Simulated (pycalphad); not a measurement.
**Effect of Mg content in Al-Mg**

Source of the numbers: pycalphad with the COST 507 light-alloy database (1999); pressure 1 atm. The database dates from 1999; later assessments differ in places, in temperatures and in the compounds included. Amounts are mole fractions of atoms.

One of these alloys has its liquidus at 648 °C, its solidus at 622 °C, and holds fcc 1.00 at 327 °C. Which?
(A) Al-1.32Mg (at.%)
(B) Al-0.66Mg (at.%)
(C) Al-0.33Mg (at.%)
(D) Al-2.64Mg (at.%)

D, Al-2.64Mg (at.%). The others: Al-0.33Mg (at.%), liquidus 659, solidus 656; Al-0.66Mg (at.%), liquidus 657, solidus 651; Al-1.32Mg (at.%), liquidus 654, solidus 641
